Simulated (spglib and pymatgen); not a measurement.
A powder of Ba3Nb2ZnO9 is trigonal.

Simulated powder pattern, Fe Kα, λ = 1.93735 Å (kinematic, ideal powder, no thermal factors, no anomalous dispersion; the 18 strongest lines at most, above 1 %, up to 2θ = 90°):

```tsv
2θ (°)	I/Imax (%)
26.96	5.0
38.46	100
38.53	100
47.53	4.1
47.66	12
55.57	61
62.77	1.2
62.88	1.2
69.51	19
69.66	38
69.71	19
82.39	19
82.59	20
```

Problem. What lattice and cell parameters give these lines?

Solution. Centring P, a = b = 5.8714 Å, c = 7.2118 Å, α = β = 90.00°, γ = 120.00°. Lines: 26.96° (1 0 -1 1)+(0 1 -1 1), 38.46° (0 1 -1 2), 38.53° (1 1 -2 0), 47.53° (0003), 47.66° (0 2 -2 1)+(2 0 -2 1), 55.57° (2 0 -2 2), 62.77° (1 1 -2 3), 62.88° (2 1 -3 1)+(1 2 -3 1), 69.51° (1 0 -1 4)+(0 1 -1 4), 69.66° (1 2 -3 2)+(2 1 -3 2), 69.71° (3 0 -3 0), 82.39° (0 2 -2 4)+(2 0 -2 4), 82.59° (2 2 -4 0). The structure behind the pattern has space group P-3m1 (No. 164); the lines alone need not fix it.

Coordinates from mp-7249 of the Materials Project (computed, not measured). By spglib and pymatgen, symprec 0.01 Å.
